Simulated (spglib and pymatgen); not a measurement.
```cif
data_Ba12In8P16
_chemical_formula_sum 'Ba12 In8 P16'
_space_group_name_H-M_alt 'C2/c'
_space_group_IT_number 15
_space_group_name_Hall '-C 2yc'
_cell_length_a 14.12561
_cell_length_b 10.94764
_cell_length_c 7.14372
_cell_angle_alpha 90.000
_cell_angle_beta 90.321
_cell_angle_gamma 90.000
loop_
_atom_site_label
_atom_site_type_symbol
_atom_site_symmetry_multiplicity
_atom_site_Wyckoff_symbol
_atom_site_fract_x
_atom_site_fract_y
_atom_site_fract_z
_atom_site_occupancy
Ba1 Ba 4 e 0.00000 0.40092 0.25000 1
Ba2 Ba 8 f 0.12305 0.12925 0.54531 1
In1 In 8 f 0.29644 0.12229 0.08470 1
P1 P 8 f 0.15847 0.58428 0.06961 1
P2 P 8 f 0.11747 0.17534 0.02633 1
```

Question: Decompose the zone-centre vibrations into irreducible representations and say which are IR or Raman active.

Answer: Point group 2/m, 18 atoms in the primitive cell, 54 modes. Γ = 13Ag + 14Bg + 13Au + 14Bu. Acoustic: Au + 2Bu. IR active: 12Au + 12Bu. Raman active: 13Ag + 14Bg. Silent: none. (Labels as in phonopy's character tables, standard setting.)

Question: State what symmetry allows for the dielectric, piezoelectric and elastic tensors.

Answer: 
| Quantity | Result |
|---|---|
| Point group | 2/m |
| Centre of inversion | yes |
| Chiral (Sohncke) group | no |
| Spontaneous polarisation | forbidden |
| Dielectric tensor | 4 independent; non-zero ε11, ε22, ε33, ε13 |
| Piezoelectric tensor | all zero |
| Elastic tensor | 13 independent; non-zero C11, C12, C13, C15, C22, C23, C25, C33, C35, C44, C46, C55, C66 |

(Cartesian frame: b along y, a along x; Voigt indices.)

Coordinates from mp-19913 of the Materials Project (computed, not measured). By spglib and pymatgen, symprec 0.01 Å.
